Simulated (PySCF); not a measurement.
Gas-phase reaction: 2 AlHCl₂ = AlCl₂ + 2 HCl + Al

Energies from PySCF, thermal terms from the rigid-rotor harmonic-oscillator model, ideal gas at 1 bar. † marks an energy on the PBE0/def2-TZVP geometry and frequencies; other levels use their own. MP2 freezes the core. Open shells (unrestricted): AlCl₂ (multiplicity 2), Al (multiplicity 2); the rest are closed-shell singlets. Spin-orbit splitting is ignored; it lowers the true energy and changes the entropy of Al. AlHCl₂: computed as isolated molecules; such fragments, hydroxides, amides, oligomers or adducts are transient or little studied in the gas. MP2 isn't extrapolated to the basis-set limit.

```csv
level,"ΔH°(298 K), kJ"
BLYP/def2-TZVP†,(withheld)
HF/def2-TZVP†,(withheld)
MP2/def2-TZVPP†,649
PBE/def2-TZVP†,(withheld)
PBE0/def2-QZVP†,616
PBE0/def2-TZVP,621
```

### Question
Some entries are withheld; supply them.

### Answer

- BLYP/def2-TZVP†, ΔH°(298 K), kJ: 594
- HF/def2-TZVP†, ΔH°(298 K), kJ: 570
- PBE/def2-TZVP†, ΔH°(298 K), kJ: 606
